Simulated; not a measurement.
Planning a run of the program on Cs2HgSe2 (Pbam). The input:

```yaml
crystal:
  lattice:
    - [8.1849, 0.0, 0.0]
    - [0.0, 10.3302, 0.0]
    - [0.0, 0.0, 4.7112]
  atoms:
    - { symbol: Cs, position: [0.39222, 0.83311, 0.5] }
    - { symbol: Cs, position: [0.60778, 0.16689, 0.5] }
    - { symbol: Cs, position: [0.89222, 0.66689, 0.5] }
    - { symbol: Cs, position: [0.10778, 0.33311, 0.5] }
    - { symbol: Hg, position: [0.5, 0.5, 0.0] }
    - { symbol: Hg, position: [0.0, 0.0, 0.0] }
    - { symbol: Se, position: [0.23025, 0.59445, 0.0] }
    - { symbol: Se, position: [0.76975, 0.40555, 0.0] }
    - { symbol: Se, position: [0.73025, 0.90555, 0.0] }
    - { symbol: Se, position: [0.26975, 0.09445, 0.0] }
kpoints:
  mp_grid: { grid: [2, 2, 4] }
hamiltonian:
  xc: pbe
  pseudopotentials: { kind: paw, paw: { folder: soft_1 } }
scf:
  occupations: { method: fixed }
gw:
  n_empty_bands: 647
  ecut_chi: 150
  qp_bands: [v1, c1]
  qp_kpoints: []
  bse:
    transition_bands: [v12, c7]
    qp_source: scissors
    spin: both
    broadening: 0.15
    e_max: 9
    de: 0.1
    n_excitons: 12
    scissors: 1.45
```

```sh
dft run input.yaml --threads 2 --pin off --max-ram 92160MiB --backend cuda --events-out ev --progress --plain --runs-dir out --devices 1 --max-vram 13GiB
```

Q: Estimate wall time and host memory on 1 × NVIDIA H100 80GB HBM3 (shared by 6 runs) with 2 threads of AMD EPYC 7R13 (Zen 3), shared host.

It took 58 s; on shared hardware allow 29 s to 1.9 min. Peak host memory was 3.7 GiB. The sizes that set the cost: 7743 plane waves a state, 12 irreducible k points, 717 bands summed, 1661 plane waves in the screening, 1488 rows in the electron-hole matrix and 10 SCF cycles.

The kernel grows as the square of the matrix size, and full diagonalisation as its cube.

[Paths, hosts, dates, memory and timing lines, banners, echoed tables and standing remarks are left out of the program output.]

[Logs are printed without paths, hosts, clocks, repeated set-up lines and the standing remarks that a program may print on its own settings, such as how far it seeks lower states.]

[Runs of the session that timed out or met a known fault of the program may be left out.]

[Cells called generated may have been cut or substituted from an entry of the Crystallography Open Database or the Materials Project.]

[Hosts, paths, dates, database ids (printed as entryN), source tags and the programs' standing remarks are cut or masked in the printed files.]
